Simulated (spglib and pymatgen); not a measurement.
YSiPt: one structure

The cell below is in an arbitrary setting: basis, origin, orientation and order of atoms are not standard.

```
YSiPt
1.0
    7.00880    -4.28156     7.44169
   -7.00880     0.00000     7.44169
    7.00880    -4.28156     0.00000
Pt Si Y
4 4 4
Direct
  0.93327   0.64826   0.68657
  0.76409   0.14826   0.85575
  0.83155   0.24998   0.28829
  0.66237   0.74998   0.45747
  0.14754   0.76237   0.47230
  0.32160   0.26237   0.29824
  0.44810   0.63587   0.67174
  0.27404   0.13587   0.84580
  0.75185   0.44639   0.86799
  0.24639   0.45185   0.87345
  0.84379   0.95185   0.27605
  0.34925   0.94639   0.27059
```

Reduce this cell to its standard setting and name the space group.

Orthorhombic, point group mmm, Pearson symbol oP12; the primitive cell holds 12 atoms. Sites, in one of the equivalent choices of origin:

Space group Pnma (No. 62); a = 7.0088 Å, b = 4.2816 Å, c = 7.4417 Å, α = 90.00°, β = 90.00°, γ = 90.00°

```
atom  site  symmetry       x       y       z
----  ----  --------  ------  ------  ------
Y       4c       .m.  0.0027  0.7500  0.2987
Si      4c       .m.  0.3133  0.2500  0.4130
Pt      4c       .m.  0.1991  0.2500  0.0846
```

The structure is the DFT-relaxed one (GGA, GGA+U or r2SCAN) of Materials Project entry mp-1103176. Analysis: spglib and pymatgen, 0.01 Å.
